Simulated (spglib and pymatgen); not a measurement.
# Sm2CdPd2 in P4/mbm

Space group P4/mbm (No. 127); a = b = 7.7613 Å, c = 3.8075 Å, α = β = γ = 90.00°

```
atom  site  symmetry       x       y       z
----  ----  --------  ------  ------  ------
Sm      4h      m.2m  0.3259  0.1741  0.5000
Cd      2a     4/m..  0.0000  0.0000  0.0000
Pd      4g      m.2m  0.1271  0.3729  0.0000
```

**Question.** Generate every atomic position in the conventional cell.

**Answer.** 10 atoms, in fractional coordinates:

| atom | x | y | z |
|---|---|---|---|
| Sm | 0.1741 | 0.6741 | 0.5000 |
| Sm | 0.3259 | 0.1741 | 0.5000 |
| Sm | 0.6741 | 0.8259 | 0.5000 |
| Sm | 0.8259 | 0.3259 | 0.5000 |
| Cd | 0.0000 | 0.0000 | 0.0000 |
| Cd | 0.5000 | 0.5000 | 0.0000 |
| Pd | 0.1271 | 0.3729 | 0.0000 |
| Pd | 0.3729 | 0.8729 | 0.0000 |
| Pd | 0.6271 | 0.1271 | 0.0000 |
| Pd | 0.8729 | 0.6271 | 0.0000 |

Coordinates from mp-12975 of the Materials Project (computed, not measured). (spglib and pymatgen; tolerance 0.01 Å.)
